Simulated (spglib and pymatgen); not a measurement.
**Cs$_{3}$FeF$_{6}$ structure problem**

An unreduced description of a crystal follows.

```yaml
crystal:
  lattice:
    - [0.00000, 0.00000, 9.45887]
    - [4.72943, 0.00000, 4.72943]
    - [4.72943, 4.72943, 9.45887]
  atoms:
    - { symbol: Cs, position: [0.86793, 0.26372, 0.07898] }
    - { symbol: Cs, position: [0.61793, 0.26372, 0.57898] }
    - { symbol: Cs, position: [0.11793, 0.26372, 0.57898] }
    - { symbol: F, position: [0.16264, 0.85314, 0.48956] }
    - { symbol: F, position: [0.16264, 0.26372, 0.07898] }
    - { symbol: F, position: [0.57322, 0.26372, 0.07898] }
    - { symbol: F, position: [0.57322, 0.67430, 0.66840] }
    - { symbol: F, position: [0.16264, 0.67430, 0.07898] }
    - { symbol: F, position: [0.57322, 0.85314, 0.07898] }
    - { symbol: Fe, position: [0.36793, 0.26372, 0.07898] }
```

Task: What is the symmetry of this crystal? Give space group, standard cell and sites.

Result: Cubic, point group m-3m, Pearson symbol cF40; the primitive cell holds 10 atoms. Sites, in one of the equivalent choices of origin:

Space group Fm-3m (No. 225); a = b = c = 9.459 Å, α = β = γ = 90.00°

```json
[
 {"atom": "Cs", "site": "8c", "symmetry": "-43m", "x": "0.2500", "y": "0.2500", "z": "0.2500"},
 {"atom": "Cs", "site": "4b", "symmetry": "m-3m", "x": "0.5000", "y": "0.5000", "z": "0.5000"},
 {"atom": "Fe", "site": "4a", "symmetry": "m-3m", "x": "0.0000", "y": "0.0000", "z": "0.0000"},
 {"atom": "F", "site": "24e", "symmetry": "4m.m", "x": "0.0000", "y": "0.0000", "z": "0.2053"}
]
```

Coordinates from mp-1205629 of the Materials Project (computed, not measured). Worked out with spglib and pymatgen to 0.01 Å.
